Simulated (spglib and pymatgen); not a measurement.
Space group P6₃/mcm (No. 193); a = 7.0564 Å, b = 7.0564 Å, c = 4.9383 Å, α = 90.00°, β = 90.00°, γ = 120.00°

```json
[
 {"atom": "V", "site": "6g", "symmetry": "m2m", "x": "0.2285", "y": "0.2285", "z": "0.2500"},
 {"atom": "V", "site": "4d", "symmetry": "3.2", "x": "0.3333", "y": "0.6667", "z": "0.0000"},
 {"atom": "Si", "site": "6g", "symmetry": "m2m", "x": "0.5904", "y": "0.5904", "z": "0.2500"},
 {"atom": "N", "site": "2b", "symmetry": "-3.m", "x": "0.0000", "y": "0.0000", "z": "0.0000"}
]
```

Question: Decompose the zone-centre vibrations into irreducible representations and say which are IR or Raman active.

Answer: Point group 6/mmm, 18 atoms in the primitive cell, 54 modes. Γ = 2A1g + 3A2g + B1g + 2B2g + 3E1g + 5E2g + 4A2u + 4B1u + 2B2u + 6E1u + 4E2u. Acoustic: A2u + E1u. IR active: 3A2u + 5E1u. Raman active: 2A1g + 3E1g + 5E2g. Silent: 3A2g + B1g + 2B2g + 4B1u + 2B2u + 4E2u. (Labels as in phonopy's character tables, standard setting.)

The structure is the DFT-relaxed one (GGA, GGA+U or r2SCAN) of Materials Project entry mp-1207841. Worked out with spglib and pymatgen to 0.01 Å.
